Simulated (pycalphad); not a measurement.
## Effect of Al content in Mg-Al

Computed with pycalphad from the COST 507 light-alloy database (1999), at 1 atm. The database dates from 1999; later assessments differ in places, in temperatures and in the compounds included. Phase fractions are per mole of atoms.

Task: One of these alloys has its liquidus at 904 K, its solidus at 841 K, and holds FCC_A1 0.93, ALMG_BETA 0.07 at 480 K. Which?
(A) Mg-62.4Al (at.%)
(B) Mg-93.6Al (at.%)
(C) Mg-31.2Al (at.%)

Result: B, Mg-93.6Al (at.%). The others: Mg-31.2Al (at.%), liquidus 710, solidus 709; Mg-62.4Al (at.%), liquidus 725, solidus 724

Database names, with the compositions (at.%) that they take in these runs: ALMG_BETA: Al 61 Mg 39. FCC_A1 is fcc.
